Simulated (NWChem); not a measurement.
System: C₂H₇AlO; SMILES CC[O][AlH2]

Here is an NWChem input.

```
start job
memory heap 200 mb stack 900 mb global 1100 mb
geometry units angstroms
  Al    -0.970910     1.353323     0.040439
  H     -1.518040     2.123345     1.247912
  H     -1.405897     1.720000    -1.383335
  O      0.097283     0.133509     0.288931
  C      0.983592    -0.944901     0.417979
  C      0.870459    -1.891491    -0.769443
  H      2.005189    -0.552734     0.487562
  H      0.752782    -1.480238     1.346124
  H      1.097497    -1.357747    -1.689193
  H      1.564615    -2.719687    -0.653336
  H     -0.143097    -2.280575    -0.836477
end
basis spherical
  * library 6-31g*
end
dft
  xc b3lyp
  iterations 150
end
driver
  maxiter 120
end
task dft optimize
task dft freq
```

The optimisation ended at a saddle point (imaginary frequency).

The level has its own optimisation; frequencies are unscaled. Brackets give each atom's bonded neighbours.

What results follow from this input? (B3LYP/6-31G* (spherical d).) Quantities: r Al–O (Å); r C–O (Å); r C–C (Å); r C–H [C(CHHO)–H(C)] (Å); highest harmonic frequency (cm⁻¹); lowest (cm⁻¹); zero-point energy (kcal/mol); dipole (D).


```yaml
r Al–O (Å): 1.703
r C–O (Å): 1.410
r C–C (Å): 1.526
r C–H [C(CHHO)–H(C)] (Å): 1.099
highest harmonic frequency (cm⁻¹): 3121
lowest (cm⁻¹): -30
zero-point energy (kcal/mol): 52.8
dipole (D): 1.28
```
